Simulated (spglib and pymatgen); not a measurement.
Total pair distribution g(r) of the ideal crystal, all pairs weighted alike, broadened by a Gaussian of σ = 0.08 Å:

```
r (Å) | g(r)
      2.1 |  0.00
      2.2 | # 0.15
      2.3 | ########### 1.76
      2.4 | ############################## 4.83
      2.5 | #################### 3.26
      2.6 | ### 0.56
      2.7 |  0.02
      2.8 |  0.00
      2.9 |  0.00
      3.0 |  0.00
      3.1 |  0.04
      3.2 | ## 0.37
      3.3 | ########## 1.55
      3.4 | ##################### 3.37
      3.5 | ################### 3.11
      3.6 | ############ 1.86
      3.7 | ######### 1.40
      3.8 | ##### 0.83
      3.9 | # 0.18
      4.0 | ## 0.26
      4.1 | ##### 0.87
      4.2 | ######### 1.43
      4.3 | ######### 1.45
      4.4 | ######## 1.29
      4.5 | ### 0.55
      4.6 |  0.07
      4.7 | # 0.13
      4.8 | ### 0.55
      4.9 | #### 0.58
      5.0 | ### 0.46
      5.1 | #### 0.64
      5.2 | ### 0.50
      5.3 | ### 0.51
      5.4 | ###### 0.91
      5.5 | ######## 1.24
      5.6 | ######## 1.30
      5.7 | ###### 1.04
      5.8 | ### 0.40
      5.9 | ### 0.43
      6.0 | ############ 2.00
```

Problem. Which structure gives this pair distribution?
(A) Ti2O3, Pnma (No. 62), a = 7.8289 Å, b = 2.8380 Å, c = 8.1451 Å, α = β = γ = 90.00°
(B) TcCl3, R-3m, hexagonal axes (No. 166), a = b = 10.2037 Å, c = 21.5773 Å, α = β = 90.00°, γ = 120.00°
(C) TiCl3, C2/m (No. 12), a = 6.1318 Å, b = 10.5427 Å, c = 19.3379 Å, α = γ = 90.00°, β = 90.25°
(D) Ti4O7, P-1 (No. 2), a = 5.5941 Å, b = 6.9128 Å, c = 7.1227 Å, α = 64.27°, β = 71.19°, γ = 75.31°

Solution. C, TiCl3, C2/m (No. 12), a = 6.1318 Å, b = 10.5427 Å, c = 19.3379 Å, α = γ = 90.00°, β = 90.25°

Other candidates: Ti4O7, DFT-relaxed, Materials Project mp-12205; Ti2O3, DFT-relaxed, Materials Project mp-1188323; TcCl3, DFT-relaxed, Materials Project mp-1190915.

Structure: Materials Project mp-571377, relaxed with DFT. Worked out with spglib and pymatgen to 0.01 Å.
